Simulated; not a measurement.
We look at the formation energy of YC (rock salt, Fm-3m) from the elements. Reaction: C (graphite) + Y (hcp) → YC (rock salt). A negative value means that the right-hand side lies lower. The value is per atom of the solid.

YC (rock salt, Fm-3m), 2 atoms in the cell; this is a structure built by hand that this text hasn't matched to a measured one, k-point mesh 12×12×12 on the run's own vectors.
```
CELL_PARAMETERS angstrom
      0.00000     2.52246     2.52246
      2.52246     0.00000     2.52246
      2.52246     2.52246     0.00000
ATOMIC_POSITIONS crystal
  C  0.00000 0.00000 0.00000
  Y  0.50000 0.50000 0.50000
```

C (graphite, P6₃/mmc), 4 atoms in the cell, k-point mesh 18×18×6 on the run's own vectors. Conventional cell: a = 2.465 Å, b = 2.465 Å, c = 6.742 Å, α = 90.00°, β = 90.00°, γ = 120.00°.

Y (hcp, P6₃/mmc), 2 atoms in the cell, k-point mesh 24×24×10 on the run's own vectors. Conventional cell: a = b = 3.6007 Å, c = 5.6229 Å, α = β = 90.00°, γ = 120.00°.

All numbers come from an electronic-structure code, plane waves with PAW, the program's default PAW set, cutoff 420 eV. The structures are at rest with PBE+D3(BJ); other levels are single points on them. Neutral cells; Fermi-Dirac smearing of at most 0.10 eV in the solids, energies taken to zero width. The lattices are those relaxed with PBE+D3(BJ), so at other levels the solids can be strained, which adds to the spread. A dispersion term (D3(BJ), or D4 for r2SCAN) was computed beside these levels and is taken off wherever the name lacks it. Static lattices, no vibrational contributions.

Levels: PBE, PBE+D3(BJ), LDA, PBEsol, RPBE.

Task: Is the change downhill or uphill at each level?

Result: too close to call: PBE (0.02), LDA (-0.01), PBEsol (0.00); downhill: PBE+D3(BJ) (-0.03); uphill: RPBE (0.03) (values in eV/atom; within 0.02 eV/atom of zero counts as too close to call). The levels shown span 0.06 eV/atom, from PBE+D3(BJ) (-0.03) to RPBE (0.03). They disagree on the sign.
